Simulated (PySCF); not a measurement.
Gas-phase reaction: 6 SiN + C₄H₈ (isobutene) + i-Si₄H₁₀ ⇌ 2 H₃SiN(CH₃)₂ + 4 Si₂N

Computed with PySCF and rigid-rotor harmonic-oscillator thermochemistry at 1 bar. † marks an energy on the PBE0/def2-TZVP geometry and frequencies; other levels use their own. 6-31G* has spherical d functions here. Open shells (unrestricted): SiN (multiplicity 2), Si₂N (multiplicity 2, electronic degeneracy 4); the rest are closed-shell singlets. Spin-orbit splitting is ignored; it lowers the true energy and changes the entropy of Si₂N. B3LYP is the form with VWN-RPA correlation. The harmonic model lacks anharmonicity and excited electronic states, which grow with temperature; levels with a mode under 35 cm⁻¹ are left out. Internal rotation in C₄H₈ (isobutene), i-Si₄H₁₀, H₃SiN(CH₃)₂ is treated as a harmonic vibration of one conformer, which makes the entropy rough.

ΔH° and ΔS° at 298 K: B3LYP/6-31G* -1543 kJ, -322 J/K; B3LYP/def2-TZVP† -1521 kJ, -305 J/K; BLYP/def2-TZVP† -1414 kJ, -305 J/K; M06-2X/def2-TZVP† -1657 kJ, -305 J/K; PBE/def2-TZVP† -1458 kJ, -305 J/K.

With the heat capacities included, give log10 K (1 bar) at 800, 1000, 1200, 1400, 1800 K from B3LYP/6-31G*, B3LYP/def2-TZVP†, BLYP/def2-TZVP†, M06-2X/def2-TZVP†, PBE/def2-TZVP†.


```tsv
T (K)	B3LYP/6-31G*	B3LYP/def2-TZVP†	BLYP/def2-TZVP†	M06-2X/def2-TZVP†	PBE/def2-TZVP†
800	83.6	83.1	76.1	92.0	79.0
1000	63.4	63.2	57.6	70.3	59.9
1200	50.0	49.9	45.3	55.9	47.2
1400	40.4	40.5	36.5	45.5	38.1
1800	27.6	27.9	24.8	31.8	26.1
```
